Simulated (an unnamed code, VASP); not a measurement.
# Si5Ni8Ge3 (random alloy of the MnP-type NiSi-NiGe line, x = 0.375) in two plane-wave programs

One calculation is typed for both programs; each brings its own data sets. How far apart do they land? Of the first pair: The structure shown is the start of the unnamed-code relaxation below; VASP solves that cell, so the two are compared at the walk's first step.

Program: the unnamed code. Level of theory: plane waves, with VASP 6.6.1 beside it; PBE. Results are calculated unless marked as measured.

**1. Set-up**

The cell holds 64 atoms: 32 Ni, 20 Si and 12 Ge. Its edges and angles: a = 10.553 Å, b = 6.782 Å, c = 11.425 Å, α = 90.0°, β = 90.0°, γ = 90.0°. It derives from SiNi (MnP-type NiSi-NiGe), repeated 2×2×2. MnP-type NiSi-NiGe: 64 atoms, 12 of 32 Si sites given to Ge at random, cell and internal coordinates interpolated linearly between the end members (Vegard's rule); (so at first; earlier steps may have moved the atoms), displaced by a Gaussian of 0.02 A. Lattice constants are starting values near those of PBE.

**2. The unnamed code: relaxation, PBE**

The unnamed code runs on its default PAW (the set named soft_2) files.

The two programs are compared at the cell with which this relaxation starts, whose forces are those of its first step.

Contents of input.yaml:

```yaml
crystal:
  lattice:
    - [10.5525, 0.0, 0.0]
    - [0.0, 6.7825, 0.0]
    - [0.0, 0.0, 11.425]
  atoms:
    - { symbol: Ni, position: [0.00698, 0.1232, 0.09283] }
    - { symbol: Ni, position: [0.24407, 0.37755, 0.33972] }
    - { symbol: Ni, position: [0.49941, 0.37276, 0.40681] }
    - { symbol: Ni, position: [0.25343, 0.12931, 0.15264] }
    - { symbol: Si, position: [0.08889, 0.12387, 0.29528] }
    - { symbol: Ge, position: [0.15842, 0.37449, 0.04176] }
    - { symbol: Ge, position: [0.41058, 0.37672, 0.20477] }
    - { symbol: Si, position: [0.34167, 0.12766, 0.45758] }
    - { symbol: Ni, position: [0.00561, 0.12298, 0.59353] }
    - { symbol: Ni, position: [0.24433, 0.37421, 0.84468] }
    - { symbol: Ni, position: [0.49479, 0.37383, 0.90505] }
    - { symbol: Ni, position: [0.2523, 0.12302, 0.65623] }
    - { symbol: Si, position: [0.08738, 0.12569, 0.79621] }
    - { symbol: Si, position: [0.16191, 0.37443, 0.54175] }
    - { symbol: Ge, position: [0.40908, 0.37999, 0.70679] }
    - { symbol: Si, position: [0.33829, 0.12556, 0.96038] }
    - { symbol: Ni, position: [0.00413, 0.62682, 0.09428] }
    - { symbol: Ni, position: [0.24543, 0.87163, 0.34314] }
    - { symbol: Ni, position: [0.4957, 0.87673, 0.40772] }
    - { symbol: Ni, position: [0.25566, 0.62584, 0.1578] }
    - { symbol: Ge, position: [0.08807, 0.62869, 0.2942] }
    - { symbol: Si, position: [0.15994, 0.87644, 0.04317] }
    - { symbol: Ge, position: [0.41264, 0.87948, 0.21053] }
    - { symbol: Ge, position: [0.33685, 0.62074, 0.45582] }
    - { symbol: Ni, position: [0.0042, 0.62758, 0.5943] }
    - { symbol: Ni, position: [0.24227, 0.8741, 0.8452] }
    - { symbol: Ni, position: [0.49654, 0.87725, 0.90586] }
    - { symbol: Ni, position: [0.25352, 0.62555, 0.65697] }
    - { symbol: Si, position: [0.08988, 0.62535, 0.79213] }
    - { symbol: Si, position: [0.16122, 0.87536, 0.54528] }
    - { symbol: Ge, position: [0.41277, 0.87555, 0.70604] }
    - { symbol: Si, position: [0.33829, 0.62625, 0.95684] }
    - { symbol: Ni, position: [0.50325, 0.12513, 0.09266] }
    - { symbol: Ni, position: [0.74742, 0.37368, 0.34589] }
    - { symbol: Ni, position: [0.99686, 0.37675, 0.40433] }
    - { symbol: Ni, position: [0.75422, 0.12718, 0.15458] }
    - { symbol: Si, position: [0.589, 0.1251, 0.2909] }
    - { symbol: Si, position: [0.6611, 0.3775, 0.0418] }
    - { symbol: Ge, position: [0.91116, 0.37113, 0.20663] }
    - { symbol: Si, position: [0.83644, 0.12831, 0.45742] }
    - { symbol: Ni, position: [0.50385, 0.12271, 0.59598] }
    - { symbol: Ni, position: [0.74983, 0.36952, 0.84591] }
    - { symbol: Ni, position: [0.99918, 0.376, 0.90415] }
    - { symbol: Ni, position: [0.75554, 0.12447, 0.65519] }
    - { symbol: Ge, position: [0.58717, 0.12662, 0.79469] }
    - { symbol: Si, position: [0.65932, 0.37654, 0.5413] }
    - { symbol: Ge, position: [0.91202, 0.37514, 0.70637] }
    - { symbol: Ge, position: [0.83931, 0.12756, 0.95801] }
    - { symbol: Ni, position: [0.5049, 0.62541, 0.09389] }
    - { symbol: Ni, position: [0.74727, 0.87569, 0.34494] }
    - { symbol: Ni, position: [0.99551, 0.86782, 0.40807] }
    - { symbol: Ni, position: [0.75804, 0.6263, 0.15607] }
    - { symbol: Si, position: [0.58924, 0.62465, 0.29333] }
    - { symbol: Si, position: [0.65837, 0.87348, 0.04155] }
    - { symbol: Si, position: [0.91097, 0.87413, 0.20757] }
    - { symbol: Si, position: [0.83917, 0.62791, 0.45707] }
    - { symbol: Ni, position: [0.50805, 0.61941, 0.59262] }
    - { symbol: Ni, position: [0.74781, 0.88246, 0.84331] }
    - { symbol: Ni, position: [0.99618, 0.87433, 0.90858] }
    - { symbol: Ni, position: [0.75336, 0.62701, 0.65569] }
    - { symbol: Si, position: [0.58709, 0.62592, 0.79418] }
    - { symbol: Ge, position: [0.66295, 0.87467, 0.54222] }
    - { symbol: Si, position: [0.91157, 0.87571, 0.70719] }
    - { symbol: Si, position: [0.83936, 0.62842, 0.95735] }
kpoints:
  mp_grid: { grid: [2, 3, 2] }
hamiltonian:
  xc: pbe
scf:
  occupations: { method: fermi_dirac, width: 0.1 }
output:
  forces: true
relax:
  f_tol: 0.04
  max_steps: 150
  cell: {}
```

Started as:

```sh
$ dft run input.yaml --threads 6 --pin off --max-ram 102400MiB --backend cuda --events-out ev --progress --plain --runs-dir out
```

Numbers of over 12 decimals in the logs are rounded to 6 here.

What it wrote:

```text
Engine: dft, x86_64-unknown-linux-gnu
Pseudopotentials: kind: paw
Pseudopotential: Ni, paw, valence charge 18, recommended cutoff 420 eV (normal), Ni.paw
Pseudopotential: Si, paw, valence charge 4, recommended cutoff 420 eV (normal), Si.paw
Pseudopotential: Ge, paw, valence charge 14, recommended cutoff 420 eV (normal), Ge.paw
Functional definition: PBE
  parameter kappa = 0.804
  parameter beta = 0.066725
  exchange = pbe_x(kappa = kappa, mu = beta*pi^2/3)
  correlation = pbe_c(beta = beta)
concurrent solve slots: 4 of 6 are kept, ahead of what memory takes: no pass of the eigensolver takes more rounds on 4
device memory: the entry about to start is reckoned to put 16.1 GiB on a device that reports 78.6 GiB free
GPU FFT provider: cuFFT
GPU libraries: cuBLAS 13.8.2, cuFFT 12.4.0, cuSOLVER 12.3.4
Crystal: 64 atoms, lattice volume = 817.714 Å³
Basis set: ecut = 420 eV, 15971 PW (Γ), exchange–correlation on 144×96×160 points (8 copies of the dense FFT grid, shifted against one another)
Bands: 495, of which v1, the nominal top of the filled ones, is band 412 counted from 1 (411 counted from 0)
Symmetry: 1 space group operations
Space group: P1 (ITA 1), of the structure as read, at distance tolerance 9.4e-5 Å
k-points: 8 of 12 (time reversal used)
Non-local potential: Ni, projectors of the file, l = 0: 3, l = 1: 2, l = 2: 3, l = 3: 1
Non-local potential: Si, projectors of the file, l = 0: 2, l = 1: 2, l = 2: 2
Non-local potential: Ge, projectors of the file, l = 0: 2, l = 1: 2, l = 2: 3, l = 3: 1
PAW form: soft (Blöchl's): semilocal exchange-correlation on the pseudo side does not see the compensation charge
PAW one-centre angular grid: Ni, 590 points (default); XC on 64 Gauss nodes
PAW one-centre angular grid: Si, 110 points (default); XC on 64 Gauss nodes
PAW one-centre angular grid: Ge, 590 points (default); XC on 64 Gauss nodes
Initial density: superposition of atomic densities (neutral atoms: chi_scale 0, normalization atom), corrected by the library's trained network
Initial wavefunctions: pseudopotential atomic-orbital guess
GPU buffer pool allocated for 276480 grid points (all kernels)
GPU transforms: local potential and band sums: pruned to the plane-wave sphere, on 72×45×80
Functional: x = pbe(κ = 0.804, μ = 0.219515), c = pbe(β = 0.066725)
SCF iter   1: F=—  HF=-251153.278832 eV  |F-HF|=—  |Δ(HF+E_count)|=         —  Δρ=4.24e-3  dr2=8.29e-2  ethr=1.77e-3  ⟨swp⟩=5.1  Hψ=13853  notcnv=0  defer=102
preconditioner: auto → Kerker (q_TF=auto, 2.732 Å⁻¹)  [metal: Δε(μ)=0.096 eV  Ē_g=11.659 eV  σ=0.100 eV  W_gap=0.23  n_scr=272 (ndim 8)  ℏωp=30.9 eV  f_vac=0.000  D(μ)=14.96/eV (n_scr^D=74)]
SCF iter   2: F=—  HF=-251153.270265 eV  |F-HF|=—  |Δ(HF+E_count)|=   8.57e-3  Δρ=2.03e-3  dr2=2.90e-2  ethr=1.01e-5  ⟨swp⟩=2.0  Hψ=6371  notcnv=0  defer=140
SCF iter   3: F=—  HF=-251153.274373 eV  |F-HF|=—  |Δ(HF+E_count)|=   4.11e-3  Δρ=5.08e-4  dr2=5.12e-3  ethr=3.52e-6  ⟨swp⟩=2.6  Hψ=5129  notcnv=0  defer=140
SCF iter   4: F=—  HF=-251153.279028 eV  |F-HF|=—  |Δ(HF+E_count)|=   4.65e-3  Δρ=1.65e-4  dr2=9.34e-4  ethr=6.22e-7  ⟨swp⟩=2.1  Hψ=4634  notcnv=0  defer=140
SCF iter   5: F=—  HF=-251153.268595 eV  |F-HF|=—  |Δ(HF+E_count)|=   1.04e-2  Δρ=7.99e-5  dr2=1.21e-4  ethr=1.13e-7  ⟨swp⟩=2.0  Hψ=5041  notcnv=0  defer=140
SCF iter   6: F=—  HF=-251153.274876 eV  |F-HF|=—  |Δ(HF+E_count)|=   6.28e-3  Δρ=4.54e-5  dr2=2.59e-5  ethr=1.47e-8  ⟨swp⟩=2.0  Hψ=5134  notcnv=0  defer=140
SCF iter   7: F=—  HF=-251153.274803 eV  |F-HF|=—  |Δ(HF+E_count)|=   7.36e-5  Δρ=1.41e-5  dr2=2.17e-6  ethr=3.14e-9  ⟨swp⟩=2.1  Hψ=5707  notcnv=0  defer=140
SCF iter   8: F=—  HF=-251153.274802 eV  |F-HF|=—  |Δ(HF+E_count)|=   3.98e-7  Δρ=4.65e-6  dr2=2.54e-7  ethr=2.63e-10  ⟨swp⟩=2.0  Hψ=5883  notcnv=0  defer=140
SCF iter   9: F=-251153.274802 eV  HF=-251153.274802 eV  |F-HF|=9.02e-8  |Δ(HF+E_count)|=   6.48e-8  Δρ=2.20e-6  dr2=7.78e-8  ethr=1.21e-11  ⟨swp⟩=4.0  Hψ=11843  notcnv=0
SCF 1 converged in 9 iterations: F = -251153.274802 eV  dr2 = 7.78e-8
  greatest PAW one-centre occupation: 1.001 electrons in one spin orbital (limit 2), on the Ni atom at site 56 (counted from 0), in its partial waves of l = 1
relax step   1: F+E_penalty+E_count = -251153.27480198 eV  Δ(F+E_penalty+E_count) = +0.000e0 eV  max|allowed force component| = 1.084e0 eV/Å  Δτ_max = 0.0000 Å  P = -0.029 GPa  Ω = 817.714 Å³  (9 SCF iters, dr2 threshold 1.00e-7 eV, accepted)
concurrent solve slots: 4 of 6 are kept, ahead of what memory takes: no pass of the eigensolver takes more rounds on 4
device memory: the entry about to start is reckoned to put 15.1 GiB (of the 16.1 GiB reckoned in all, the device holds 1.0 GiB already) on a device that reports 53.7 GiB free
GPU FFT provider: cuFFT
GPU libraries: cuBLAS 13.8.2, cuFFT 12.4.0, cuSOLVER 12.3.4
Crystal: 64 atoms, lattice volume = 818.499 Å³
[...]
--- Relaxed structure (6 steps of the walk, 6 accepted, 1 SCFs on fresh bases) ---
  F+E_penalty+E_count = -251154.49540510 eV   max|allowed force component| = 1.393e-3 eV/Å   (the final SCF, on the basis selected at the relaxed cell)
  cell:  # Å, volume = 818.4778 Å³
    - [10.660443, -0.000837305, -0.00149769]
    - [-0.000538168, 6.651783, -0.00207468]
    - [-0.00162152, -0.00349477, 11.542335]
  atoms:
    - { symbol: Ni, position: [0.00425569, 0.106839, 0.096662] }
    - { symbol: Ni, position: [0.242961, 0.356682, 0.347217] }
    - { symbol: Ni, position: [0.503230, 0.369082, 0.405823] }
    - { symbol: Ni, position: [0.249664, 0.117130, 0.154786] }
    - { symbol: Si, position: [0.088010, 0.121551, 0.289078] }
    - { symbol: Ge, position: [0.155715, 0.375731, 0.042904] }
    - { symbol: Ge, position: [0.407535, 0.373471, 0.210244] }
    - { symbol: Si, position: [0.342002, 0.126986, 0.464674] }
    - { symbol: Ni, position: [0.00329215, 0.115715, 0.594620] }
    - { symbol: Ni, position: [0.244531, 0.372648, 0.846567] }
    - { symbol: Ni, position: [0.496028, 0.383222, 0.909692] }
    - { symbol: Ni, position: [0.246364, 0.124798, 0.654223] }
    - { symbol: Si, position: [0.090254, 0.123528, 0.791452] }
    - { symbol: Si, position: [0.154929, 0.371915, 0.540495] }
    - { symbol: Ge, position: [0.404679, 0.376649, 0.710536] }
    - { symbol: Si, position: [0.343750, 0.124345, 0.961453] }
    - { symbol: Ni, position: [0.00110805, 0.643137, 0.092874] }
    - { symbol: Ni, position: [0.245254, 0.892497, 0.347826] }
    - { symbol: Ni, position: [0.499047, 0.882872, 0.403072] }
    - { symbol: Ni, position: [0.253453, 0.634507, 0.152091] }
    - { symbol: Ge, position: [0.094144, 0.627383, 0.293146] }
    - { symbol: Si, position: [0.161293, 0.875261, 0.036041] }
    - { symbol: Ge, position: [0.410929, 0.878020, 0.209345] }
    - { symbol: Ge, position: [0.342298, 0.623251439662, 0.457457] }
    - { symbol: Ni, position: [0.00483025, 0.635118, 0.592388] }
    - { symbol: Ni, position: [0.245811, 0.878316, 0.847039] }
    - { symbol: Ni, position: [0.496438, 0.867839, 0.907967] }
    - { symbol: Ni, position: [0.244581, 0.625771, 0.653600] }
    - { symbol: Si, position: [0.093049, 0.627898, 0.789405] }
    - { symbol: Si, position: [0.157730, 0.878534, 0.537994] }
    - { symbol: Ge, position: [0.407453, 0.873423, 0.706580] }
    - { symbol: Si, position: [0.341519, 0.626809, 0.960496] }
    - { symbol: Ni, position: [0.508914, 0.127626, 0.089942] }
    - { symbol: Ni, position: [0.746551, 0.377673, 0.347859] }
    - { symbol: Ni, position: [0.996073, 0.368011, 0.408901] }
    - { symbol: Ni, position: [0.748875, 0.118085, 0.154740] }
    - { symbol: Si, position: [0.595762, 0.125825, 0.289895] }
    - { symbol: Si, position: [0.659447, 0.379065, 0.041015] }
    - { symbol: Ge, position: [0.906692, 0.373878, 0.206118] }
    - { symbol: Si, position: [0.841748, 0.126839, 0.460326] }
    - { symbol: Ni, position: [0.504891, 0.134324, 0.590473] }
    - { symbol: Ni, position: [0.745574, 0.392375, 0.848266] }
    - { symbol: Ni, position: [0.998459, 0.383764, 0.903328] }
    - { symbol: Ni, position: [0.757316, 0.125536, 0.653679] }
    - { symbol: Ge, position: [0.595941, 0.126397, 0.793366] }
    - { symbol: Si, position: [0.663465, 0.374464, 0.539344] }
    - { symbol: Ge, position: [0.910074, 0.377347, 0.708775] }
    - { symbol: Ge, position: [0.842249, 0.124822, 0.957093] }
    - { symbol: Ni, position: [0.506709, 0.623773, 0.092484] }
    - { symbol: Ni, position: [0.748507, 0.873037, 0.343559] }
    - { symbol: Ni, position: [0.992863, 0.881724, 0.407360] }
    - { symbol: Ni, position: [0.750476, 0.632874, 0.155039] }
    - { symbol: Si, position: [0.593212, 0.625518, 0.291775] }
    - { symbol: Si, position: [0.657558, 0.872211, 0.037468] }
    - { symbol: Si, position: [0.906677, 0.876590, 0.213379] }
    - { symbol: Si, position: [0.843638, 0.623682, 0.460861] }
    - { symbol: Ni, position: [0.508725, 0.615157, 0.594118] }
    - { symbol: Ni, position: [0.747775, 0.859365, 0.843540] }
    - { symbol: Ni, position: [0.999517, 0.868976, 0.903247] }
    - { symbol: Ni, position: [0.754196, 0.624519, 0.655592] }
    - { symbol: Si, position: [0.591218, 0.624603, 0.789072] }
    - { symbol: Ge, position: [0.658871, 0.875489, 0.540016] }
    - { symbol: Si, position: [0.910127, 0.873224, 0.712330] }
    - { symbol: Si, position: [0.841521, 0.627589, 0.964022] }
```

Run time: 23 s. Hardware: 1 × NVIDIA H100 80GB HBM3 with 6 threads of AMD EPYC 7R13 (Zen 3), shared host; peak memory 1.4 GiB.

[end of part 1 of 2]

[Lines on the potential files, build, host, timing and source positions are cut from VASP's logs without a mark.]

[Logs are printed without paths, hosts, clocks, repeated set-up lines and the standing remarks that a program may print on its own settings, such as how far it seeks lower states.]

[Hosts, paths, dates, database ids (printed as entryN), source tags and the programs' standing remarks are cut or masked in the printed files.]

[VASP runs that did not converge can be left out without a line of their own.]
